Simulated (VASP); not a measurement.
**TlRu with vdW-DF-cx: from relaxation to properties**

What structure does TlRu take at this level, and what are its properties? The steps: full relaxation (vdW-DF-cx), second relaxation, density, ELF and potential (vdW-DF-cx), bands along the symmetry lines (vdW-DF-cx), density of states (vdW-DF-cx), vibrations at Γ (vdW-DF-cx), core-level energies (vdW-DF-cx), field gradients at the nuclei (vdW-DF-cx) and band structure (vdW-DF-cx), changed input. The cell is invented: other elements were put on sites of a known structure type. It may not be a known or stable phase.

Calculated with VASP 6.6.1; vdW-DF-cx; plane waves and PAW (Tl_d, Ru_pv); invented cell.

### Step 1. Set-up

Before any relaxation, the start is as follows. Symmetry: P-6m2, No. 187, hexagonal system. Conventional cell: a = 3.658 Å, b = 3.658 Å, c = 3.715 Å, α = 90.00°, β = 90.00°, γ = 120.00°. Nearest to Tl lie 6 Ru at 2.81 Å. Nearest to Ru lie 6 Tl at 2.81 Å. Farther neighbours are not listed.

Structure file:

```cif
data_structure
_symmetry_space_group_name_H-M 'P 1'
_symmetry_Int_Tables_number 1
_cell_length_a 3.6585
_cell_length_b 3.6585
_cell_length_c 3.7152
_cell_angle_alpha 90.000
_cell_angle_beta 90.000
_cell_angle_gamma 120.000
_cell_volume 43.06
loop_
_atom_site_label
_atom_site_type_symbol
_atom_site_fract_x
_atom_site_fract_y
_atom_site_fract_z
_atom_site_occupancy
Tl1 Tl 0.00000 0.00000 0.50000 1
Ru2 Ru 0.66667 0.33333 0.00000 1
```

### Step 2. Full relaxation (vdW-DF-cx)

The start need not lie at this functional's minimum. ISIF = 3 frees volume, shape and positions, and EDIFFG sets the threshold on forces and stress at which the search stops. vdW-DF-cx takes its exchange from the same plasmon model as its correlation. LUSE_VDW switches on a nonlocal correlation term for dispersion.

Contents of INCAR:

```
SYSTEM = TlRu
PREC = Accurate
ENCUT = 400
EDIFF = 1E-06
NELM = 100
ISMEAR = 1
SIGMA = 0.2
LREAL = .FALSE.
ALGO = Normal
GGA = CX
AGGAC = 0
LUSE_VDW = .TRUE.
LASPH = .TRUE.
LORBIT = 11
LWAVE = .FALSE.
LCHARG = .FALSE.
IBRION = 2
NSW = 60
ISIF = 3
EDIFFG = -0.01
```

Contents of POSCAR:

```
TlRu
1.0
    3.6584518000      0.0000000000      0.0000000000
   -1.8292259000      3.1683122000      0.0000000000
    0.0000000000      0.0000000000      3.7152154200
Tl Ru
1 1
Direct
    0.0000000000      0.0000000000      0.5000000000
    0.6666666700      0.3333333300      0.0000000000
```

Contents of KPOINTS:

```
Automatic mesh
0
Gamma
7 7 6
0 0 0
```

The projector-augmented-wave data sets are Tl_d and Ru_pv (PBE family, release 64).

Run with:

```sh
$ mpirun -np 1 vasp_std
```

What it wrote:

```text
[banner, memory and clock lines left out]
running    1 mpi-ranks, on    1 nodes
 distrk:  each k-point on    1 cores,    1 groups
 distr:  one band on    1 cores,    1 groups

 POSCAR found type information on POSCAR TlRu
 POSCAR found :  2 types and       2 ions
|                                                                             |
|               ----> ADVICE to this user running VASP <----                  |
|                                                                             |
|     You have switched on vdW-DFT.                                           |
|     This routine was written and supplied by Jiri Klimes. We recommend      |
|     that you carefully read and cite the following publications:            |
|       J. Klimes, D.R. Bowler, A. Michelides                                 |
|          J. Phys.: Cond Matt. 22 022201 (2010)                              |
|       J. Klimes, D.R. Bowler, A. Michelides                                 |
|          Phys. Rev. B. 83, 195131 (2011)                                    |
|     and references therein.                                                 |
|                                                                             |

|                                                                             |
|               ----> ADVICE to this user running VASP <----                  |
|                                                                             |
|     You enforced a specific xc type in the INCAR file but a different       |
|     [... a line on the potential file left out ...]
|     I HOPE YOU KNOW WHAT YOU ARE DOING!                                     |
|                                                                             |

 LDA part: xc-table for (Slater+PW92), standard interpolation
 POSCAR, INCAR and KPOINTS ok, starting setup
 FFT: planning ... GRIDC
 FFT: planning ... GRID_SOFT
 FFT: planning ... GRID
 WAVECAR not read
 entering main loop
       N       E                     dE             d eps       ncg     rms          rms(c)
DAV:   1     0.177081858725E+03    0.17708E+03   -0.14324E+04  1128   0.128E+03
DAV:   2    -0.726228390503E+00   -0.17781E+03   -0.17598E+03  1187   0.362E+02
DAV:   3    -0.414229340778E+01   -0.34161E+01   -0.33769E+01  1239   0.497E+01
DAV:   4    -0.417376670446E+01   -0.31473E-01   -0.31424E-01  1239   0.454E+00
DAV:   5    -0.417422759871E+01   -0.46089E-03   -0.46085E-03  1190   0.566E-01    0.915E+00
DAV:   6    -0.396094874062E+01    0.21328E+00   -0.24124E+00  1113   0.101E+01    0.436E+00
DAV:   7    -0.389904694095E+01    0.61902E-01   -0.72789E-01  1102   0.540E+00    0.382E+00
DAV:   8    -0.388462737357E+01    0.14420E-01   -0.94538E-02  1134   0.248E+00    0.834E-01
DAV:   9    -0.388344113114E+01    0.11862E-02   -0.73994E-03  1115   0.712E-01    0.857E-02
DAV:  10    -0.388341468704E+01    0.26444E-04   -0.33890E-04  1158   0.139E-01    0.247E-02
DAV:  11    -0.388342283683E+01   -0.81498E-05   -0.13162E-05  1139   0.322E-02    0.362E-03
DAV:  12    -0.388342303700E+01   -0.20017E-06   -0.52432E-07   665   0.586E-03
   1 F= -.38834230E+01 E0= -.38849969E+01  d E =-.388342E+01
 curvature:   0.00 expect dE= 0.000E+00 dE for cont linesearch  0.000E+00
 trial: gam= 0.00000 g(F)=  0.108E-44 g(S)=  0.652E+00 ort = 0.000E+00 (trialstep = 0.100E+01)
 search vector abs. value=  0.652E+00
 bond charge predicted
       N       E                     dE             d eps       ncg     rms          rms(c)
DAV:   1    -0.272656993567E+02   -0.23382E+02   -0.42686E+02  1090   0.207E+02    0.523E+01
DAV:   2    -0.541877549924E+01    0.21847E+02   -0.12000E+02  1090   0.940E+01    0.149E+01
DAV:   3    -0.400240693272E+01    0.14164E+01   -0.12132E+01  1088   0.347E+01    0.814E+00
DAV:   4    -0.383820694239E+01    0.16420E+00   -0.16859E+00  1133   0.109E+01    0.619E+00
DAV:   5    -0.383580603664E+01    0.24009E-02   -0.24358E-01  1133   0.425E+00    0.167E+00
DAV:   6    -0.384051369668E+01   -0.47077E-02   -0.18623E-02  1341   0.118E+00    0.272E-01
DAV:   7    -0.384036738982E+01    0.14631E-03   -0.87235E-04  1118   0.245E-01    0.803E-02
DAV:   8    -0.384034951713E+01    0.17873E-04   -0.62823E-05  1217   0.705E-02    0.148E-02
DAV:   9    -0.384035086679E+01   -0.13497E-05   -0.24927E-06  1069   0.127E-02    0.471E-03
DAV:  10    -0.384035117108E+01   -0.30429E-06   -0.31573E-07   586   0.443E-03
   2 F= -.38403512E+01 E0= -.38406647E+01  d E =0.430719E-01
[... from here on, the cycles between the ionic steps are left out ...]
   3 F= -.40628314E+01 E0= -.40639778E+01  d E =-.179408E+00
   4 F= -.41478384E+01 E0= -.41500110E+01  d E =-.850070E-01
   5 F= -.44491195E+01 E0= -.44498609E+01  d E =-.386288E+00
   6 F= -.36982122E+01 E0= -.36966462E+01  d E =0.364619E+00
   7 F= -.45162702E+01 E0= -.45149170E+01  d E =-.453439E+00
   8 F= -.45204295E+01 E0= -.45187434E+01  d E =-.457598E+00
   9 F= -.44292859E+01 E0= -.44264987E+01  d E =0.911436E-01
  10 F= -.45303388E+01 E0= -.45290502E+01  d E =-.990935E-02
  11 F= -.45303659E+01 E0= -.45290562E+01  d E =-.993641E-02
  12 F= -.45352166E+01 E0= -.45336369E+01  d E =-.485070E-02
  13 F= -.45353998E+01 E0= -.45338384E+01  d E =-.503387E-02
  14 F= -.45353981E+01 E0= -.45338338E+01  d E =-.503221E-02
  15 F= -.45353876E+01 E0= -.45338056E+01  d E =0.104530E-04
 trial-energy change:    0.000010  1 .order    0.000005   -0.000035    0.000044
 step:   0.3458(harm=  0.4472)  dis= 0.00000  next Energy=    -4.535404 (dE=-0.571E-05)
 bond charge predicted
       N       E                     dE             d eps       ncg     rms          rms(c)
DAV:   1    -0.453575034826E+01   -0.36292E-03   -0.82024E-03  1108   0.909E-01    0.134E-01
DAV:   2    -0.453549544214E+01    0.25491E-03   -0.24612E-03  1120   0.348E-01    0.581E-02
DAV:   3    -0.453541764832E+01    0.77794E-04   -0.47931E-04  1105   0.146E-01    0.288E-02
DAV:   4    -0.453540627966E+01    0.11369E-04   -0.37686E-05  1140   0.572E-02    0.149E-02
DAV:   5    -0.453540511539E+01    0.11643E-05   -0.34224E-06  1102   0.143E-02    0.196E-03
DAV:   6    -0.453540501113E+01    0.10426E-06   -0.45009E-07   548   0.566E-03
  16 F= -.45354050E+01 E0= -.45338344E+01  d E =-.691248E-05
 curvature:  -0.30 expect dE=-0.146E-05 dE for cont linesearch -0.141E-06
 trial: gam=-0.16944 g(F)=  0.554E-57 g(S)=  0.494E-05 ort = 0.474E-05 (trialstep = 0.879E+00)
 search vector abs. value=  0.468E-05
 reached required accuracy - stopping structural energy minimisation
```

The job ended after 6.5 min (1 MPI rank of Intel Xeon Platinum 8488C (Sapphire Rapids), shared host; peak memory 0.28 GiB).

Lines that name or quote the potential files are left out of all logs, and their timing lines are given in words.

OUTCAR, selected parts (step 2):

```text
ion  position               nearest neighbor table
   1  0.000  0.000  0.500-   2 2.81   2 2.81   2 2.81   2 2.81   2 2.81   2 2.81
   2  0.667  0.333  0.000-   1 2.81   1 2.81   1 2.81   1 2.81   1 2.81   1 2.81

  LATTYP: Found a hexagonal cell.
 ALAT       =     3.6584518000
 C/A-ratio  =     1.0155157490

 Subroutine GETGRP returns: Found 12 space group operations
 (whereof 12 operations were pure point group operations)

The static configuration has the point symmetry D_3h.

 Found     32 irreducible k-points:

   k-points           NKPTS =     32   k-points in BZ     NKDIM =     32   number of bands    NBANDS=     17

   dimension x,y,z NGX =    24 NGY =   24 NGZ =   24
   dimension x,y,z NGXF=    48 NGYF=   48 NGZF=   48

   ENCUT  =  400.0 eV  29.40 Ry    5.42 a.u.   5.97  5.97  6.06*2*pi/ulx,y,z

   NELECT =      27.0000    total number of electrons

 k-points in reciprocal lattice and weights: Automatic mesh
   0.00000000  0.00000000  0.00000000       0.003
   0.14285714  0.00000000  0.00000000       0.020
   0.28571429  0.00000000  0.00000000       0.020
   0.42857143  0.00000000  0.00000000       0.020
   0.14285714  0.14285714  0.00000000       0.020
   0.28571429  0.14285714  0.00000000       0.041
   0.42857143  0.14285714  0.00000000       0.020
   0.28571429  0.28571429  0.00000000       0.020
   0.00000000  0.00000000  0.16666667       0.007
[...]
0.42857143  0.14285714  0.50000000       0.020
   0.28571429  0.28571429  0.50000000       0.020

 average (electrostatic) potential at core
       1 -79.1832       2 -68.7539

 E-fermi :  10.1090

 k-point     1 :       0.0000    0.0000    0.0000
  band No.  band energies     occupation
    ...
     11       8.7222      2.00000
     12       8.7222      2.00000
     13       9.6847      2.01059
     14      10.0379      1.56134
     15      10.0379      1.56134
     16      15.3125      0.00000
     17      22.1348      0.00000

 k-point     2 :       0.1429    0.0000    0.0000
  band No.  band energies     occupation
    ...
     10       7.6006      2.00000
     11       8.5032      2.00000
     12       8.5043      2.00000
     13       9.0596      2.00000
     14      10.0255      1.64301
     15      11.8273     -0.00000
     16      15.2596      0.00000
     17      19.3046      0.00000

 k-point     3 :       0.2857    0.0000    0.0000
  band No.  band energies     occupation
    ...
     10       7.6971      2.00000
     11       7.7227      2.00000
     12       8.5842      2.00000
     13       9.9355      2.01059
     14       9.9964      1.80514
     15      14.1657      0.00000
     16      14.2498      0.00000
     17      16.0107      0.00000

Total vdW correction in eV:      3.9695968

  Total       -0.0097886     -0.0097886     -0.0036239      0.0000000      0.0000000      0.0000000
  in kB       -0.4408013     -0.4408013     -0.1631920      0.0000000      0.0000000      0.0000000
  external PRESSURE =      -0.3482648 kB  Pullay stress =       0.0000000 kB

  energy-cutoff  :      400.00
  volume of cell :       35.58
      direct lattice vectors                 reciprocal lattice vectors
     3.100023587 -0.000000000 -0.000000000     0.322578191  0.186240605 -0.000000000
    -1.550011793  2.684699180  0.000000000    -0.000000000  0.372481210 -0.000000000
     0.000000000  0.000000000  4.274900094     0.000000000 -0.000000000  0.233923595

 POSITION                                       TOTAL-FORCE (eV/Angst)
 -----------------------------------------------------------------------------------
      0.00000      0.00000      2.13745         0.000000      0.000000     -0.000000
      1.55001      0.89490      0.00000        -0.000000     -0.000000      0.000000
 -----------------------------------------------------------------------------------
    total drift:                               -0.000016      0.000010      0.000000

  FREE ENERGIE OF THE ION-ELECTRON SYSTEM (eV)
  ---------------------------------------------------
  free  energy   TOTEN  =        -4.5354050111 eV

  energy  without entropy=       -4.5306932421  energy(sigma->0) =       -4.53383442

Total vdW correction in eV:      3.9695920

 reached required accuracy - stopping structural energy minimisation

 total charge
# of ion       s       p       d       tot
------------------------------------------
    1        1.024   0.742   9.691  11.457
    2        0.263   6.159   6.081  12.503
--------------------------------------------------
tot          1.287   6.901  15.772  23.960

[... 3 further parts left out ...]
```

CONTCAR:

```
TlRu
   1.00000000000000
     3.1000235867067985   -0.0000000000000000   -0.0000000000000000
    -1.5500117933533992    2.6846991799026259    0.0000000000000000
     0.0000000000000000    0.0000000000000000    4.2749000943139608
  Tl              Ru
     1     1
Direct
     0.0000000000000000    0.0000000000000000    0.5000000000000000
     0.6666666699999979    0.3333333300000021    0.0000000000000000
```

This run has no spin polarisation. Its electron count is odd, so without a moment it is a metal by construction. The k-mesh is coarse for a metal. The PAW data sets were made with PBE, which is usual practice but a small mismatch for other functionals. After so large a change of volume the plane waves of the start cell no longer fit, so the final stress carries a basis-set error. The run keeps the 12 symmetry operations of its start, so it cannot find a distortion of lower symmetry.

Relaxation path:

| step | energy less that of the first step (eV) | largest force (eV/Å) | pressure (GPa) | volume (Å³) |
| --- | --- | --- | --- | --- |
| 1 | 0.0000 | 0.0000 | -11.03 | 43.06 |
| 2 | 0.0431 | 0.0000 | 21.15 | 34.46 |
| 3 | -0.1794 | 0.0000 | 0.39 | 38.60 |
| 4 | -0.2644 | 0.0000 | 0.40 | 38.06 |
| 5 | -0.5657 | 0.0000 | 1.45 | 36.10 |
| 6 | 0.1852 | 0.0000 | 31.05 | 30.92 |
| 7 | -0.6328 | 0.0000 | 3.20 | 35.16 |
| 8 | -0.6370 | 0.0000 | 4.92 | 34.55 |
| 9 | -0.5459 | 0.0000 | -7.84 | 37.32 |
| 10 | -0.6469 | 0.0000 | 1.21 | 35.19 |
| 11 | -0.6469 | 0.0000 | 1.36 | 35.16 |
| 12 | -0.6518 | 0.0000 | -0.34 | 35.67 |
| 13 | -0.6520 | 0.0000 | -0.09 | 35.58 |
| 14 | -0.6520 | 0.0000 | -0.10 | 35.59 |
| 15 | -0.6520 | 0.0000 | 0.07 | 35.55 |
| 16 | -0.6520 | 0.0000 | -0.03 | 35.58 |

| cell as run | before | after | change |
| --- | --- | --- | --- |
| a (Å) | 3.658 | 3.100 | -15.3 % |
| b (Å) | 3.658 | 3.100 | -15.3 % |
| c (Å) | 3.715 | 4.275 | +15.1 % |
| volume (Å³/atom) | 21.53 | 17.79 | -17.4 % |

Final coordinates:

```xyz
2
Lattice="3.1000 0.0000 0.0000 -1.5500 2.6847 0.0000 0.0000 0.0000 4.2749" Properties=species:S:1:pos:R:3 pbc="T T T"
Tl    0.0000    0.0000    2.1375
Ru    1.5500    0.8949    0.0000
```

This step gave:

* electrons: 27
* bands: 17
* irreducible k-points: 32
* symmetry operations: 12
* free energy (TOTEN): -4.535 eV
* energy at zero smearing: -4.534 eV
* Fermi energy: 10.11 eV
* pressure: -0.03483 GPa
* metallic: yes
* SCF cycles over all ionic steps: 130

It ends with forces that vanish by symmetry and a pressure of -0.03 GPa.

[end of part 1 of 5]

[Lines on the potential files, build, host, timing and source positions are cut from VASP's logs without a mark.]

[Logs are printed without paths, hosts, clocks, repeated set-up lines and the standing remarks that a program may print on its own settings, such as how far it seeks lower states.]

[Hosts, paths, dates, database ids (printed as entryN), source tags and the programs' standing remarks are cut or masked in the printed files.]

[A measured line is paired with the nearest computed mode of its activity, which favours agreement.]

[In band tables of VASP the shares of atoms and orbitals are scaled to a sum of 1 inside the atoms' spheres.]
